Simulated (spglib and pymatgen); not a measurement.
## Sc3IrC4: one structure

Input:

```xyz
8
Lattice="-1.7285 2.2189 6.1100 1.7285 -2.2189 6.1100 1.7285 2.2189 -6.1100" Properties=species:S:1:pos:R:3 pbc="T T T"
Sc     0.0000     0.0000     6.1100
Sc     0.0000     2.2189     3.7840
Sc     1.7285     0.0000     2.3261
Ir     0.0000     0.0000     0.0000
C      1.7285    -0.7251     4.5471
C      0.0000     2.9440     1.5629
C      1.7285     0.7251     4.5471
C      0.0000     1.4938     1.5629
```

**Question.** Find the space group, the conventional cell and the occupied Wyckoff positions.

**Answer.** Orthorhombic, point group mmm, Pearson symbol oI16; the primitive cell holds 8 atoms. Sites, in one of the equivalent choices of origin:

Space group Immm (No. 71); a = 3.457 Å, b = 4.438 Å, c = 12.220 Å, α = 90.00°, β = 90.00°, γ = 90.00°

```
atom  site  symmetry       x       y       z
----  ----  --------  ------  ------  ------
Sc      2c       mmm  0.0000  0.0000  0.5000
Sc      4j       mm2  0.5000  0.0000  0.1904
Ir      2a       mmm  0.0000  0.0000  0.0000
C       8l       m..  0.0000  0.3366  0.1279
```

Structure: Materials Project mp-1092328, relaxed with DFT. Analysis: spglib and pymatgen, 0.01 Å.
